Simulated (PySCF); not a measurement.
Gas-phase reaction: 2 SbBr3 + 5 F2 ⇌ 2 SbF5 + 3 Br2

Energies from PySCF, thermal terms from the rigid-rotor harmonic-oscillator model, ideal gas at 1 bar. † marks an energy on the PBE0/def2-TZVP geometry and frequencies; other levels use their own. MP2 and CCSD(T) freeze the core. All species are closed-shell singlets. B3LYP is the form with VWN-RPA correlation. Sb: scalar-relativistic def2 core potential, no spin-orbit coupling. Br: all electrons, no relativistic terms. MP2 isn't extrapolated to the basis-set limit. CCSD(T) isn't extrapolated to the basis-set limit.

| level | ΔH°(298 K), kJ |
|---|---|
| B3LYP/def2-TZVP† | -1951 |
| CCSD(T)/def2-SVP† | -1798 |
| M06-2X/def2-TZVP† | [?] |
| MP2/def2-SVP† | -1949 |
| PBE/def2-SVP | [?] |
| PBE/def2-TZVP† | -1871 |
| PBE0/def2-QZVP† | -2024 |
| PBE0/def2-TZVP | [?] |
| LDA/def2-TZVP† | [?] |
| ωB97M-V/def2-TZVP† | -2016 |
| ωB97X-V/def2-TZVP† | -2033 |

Question: Fill in the missing entries.

Answer: 
- M06-2X/def2-TZVP†, ΔH°(298 K), kJ: -2164
- PBE/def2-SVP, ΔH°(298 K), kJ: -1694
- PBE0/def2-TZVP, ΔH°(298 K), kJ: -1963
- LDA/def2-TZVP†, ΔH°(298 K), kJ: -1991
